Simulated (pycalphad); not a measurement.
Computed with pycalphad from the COST 507 light-alloy database (1999), at 1 atm. The data set is of 1999 and partly superseded. Diffusion is slow at the low end, where real alloys seldom reach equilibrium.

Molar enthalpy of Al-2.09Mg-1.2Li (at.%) in equilibrium (SER reference):

```csv
T (K),H (kJ/mol),phases
1100,33.61,liquid
1060,32.34,liquid
1020,31.07,liquid
980,29.80,liquid
960,29.17,liquid
940,28.53,liquid
900,16.92,fcc
880,16.27,fcc
860,15.62,fcc
820,14.36,fcc
780,13.12,fcc
740,11.92,fcc
700,10.74,fcc
660,9.57,fcc
620,8.43,fcc
580,7.31,fcc
540,6.20,fcc
500,5.11,fcc
460,4.04,fcc
420,2.98,fcc
380,1.80,fcc + ALMG_BETA + ALLI
```

Cooling from 940 K to 900 K, across the freezing range, releases 11.6 kJ/mol, or 435 J/g. The slope is 32 J/(mol K) in the liquid and 33 J/(mol K) just below the solidus, where it includes any heat of precipitation. Liquidus 924 K, solidus 902 K. Changes were sought between steps of 20 K, so a narrower field can be missed.

Database names, with the compositions (at.%) that they take in these runs: ALMG_BETA: Al 61 Mg 39; ALLI: Al 52 Li 47.
